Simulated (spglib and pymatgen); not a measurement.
# YCr2Si2C: one structure

```cif
data_CCr2Si2Y
_chemical_formula_sum 'Y1 Cr2 Si2 C1'
_space_group_name_H-M_alt 'P4/mmm'
_space_group_IT_number 123
_space_group_name_Hall '-P 4 2'
_cell_length_a 3.96542
_cell_length_b 3.96542
_cell_length_c 5.25687
_cell_angle_alpha 90.000
_cell_angle_beta 90.000
_cell_angle_gamma 90.000
loop_
_atom_site_label
_atom_site_type_symbol
_atom_site_symmetry_multiplicity
_atom_site_Wyckoff_symbol
_atom_site_fract_x
_atom_site_fract_y
_atom_site_fract_z
_atom_site_occupancy
Y1 Y 1 b 0.00000 0.00000 0.50000 1
Cr1 Cr 2 f 0.00000 0.50000 0.00000 1
Si1 Si 2 h 0.50000 0.50000 0.27101 1
C1 C 1 a 0.00000 0.00000 0.00000 1
```

Question: List the strongest reflections for Co Kα radiation (λ = 1.79026 Å).

Answer: Simulated powder pattern, Co Kα, λ = 1.79026 Å (kinematic, ideal powder, no thermal factors, no anomalous dispersion; the 30 strongest lines at most, above 1 %, up to 2θ = 90°):

```
2θ (°)  d (Å)  I/Imax (%)    hkl
------  -----  ----------  -----
19.61   5.257         3.1  (001)
26.09   3.965         8.4  (100)
32.85   3.166          26  (101)
37.23   2.804         4.8  (110)
39.82   2.628          19  (002)
42.42   2.474         100  (111)
48.23   2.191          44  (102)
53.68   1.983          45  (200)
55.65   1.918         4.2  (112)
60.63   1.773         1.7  (210)
64.38   1.680         8.6  (211)
67.90   1.603         7.2  (103)
68.88   1.583          14  (202)
74.08   1.486          13  (113)
75.02   1.470          24  (212)
79.36   1.402          14  (220)
85.86   1.314         5.5  (004)
88.58   1.282         2.0  (301)
```

Coordinates from mp-1206170 of the Materials Project (computed, not measured). Analysis: spglib and pymatgen, 0.01 Å.
